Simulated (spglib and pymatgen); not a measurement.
Simulated powder pattern, Cu Kα1, λ = 1.54056 Å (kinematic, ideal powder, no thermal factors, no anomalous dispersion; the 14 strongest lines at most, above 1 %, up to 2θ = 90°):

```
2θ (°)  I/Imax (%)
------  ----------
18.81           38
23.01           23
29.83           48
29.93           97
29.96          100
30.11           49
32.77           59
32.81           23
32.94           35
33.02           57
45.24           24
51.11           21
51.31           18
55.09           20
```

### Question
To which candidate does the pattern belong?
A. Sr(SiPt)2, I4/mmm (No. 139), a = b = 4.3163 Å, c = 10.1921 Å, α = β = γ = 90.00°
B. SrEuSi4, I-4m2 (No. 119), a = b = 4.3731 Å, c = 13.7229 Å, α = β = γ = 90.00°
C. SrCaSi4, P-3m1 (No. 164), a = b = 3.9316 Å, c = 10.0702 Å, α = β = 90.00°, γ = 120.00°
D. BaSrSi4, C222₁ (No. 20), a = 9.3687 Å, b = 9.4756 Å, c = 6.6707 Å, α = β = γ = 90.00°

### Answer
D, BaSrSi4, C222₁ (No. 20), a = 9.3687 Å, b = 9.4756 Å, c = 6.6707 Å, α = β = γ = 90.00°

Other candidates: SrEuSi4, DFT-relaxed, Materials Project mp-1218293; SrCaSi4, DFT-relaxed, Materials Project mp-1218335; Sr(SiPt)2, DFT-relaxed, Materials Project mp-1218889.

Coordinates from mp-1227347 of the Materials Project (computed, not measured). Analysis: spglib and pymatgen, 0.01 Å.
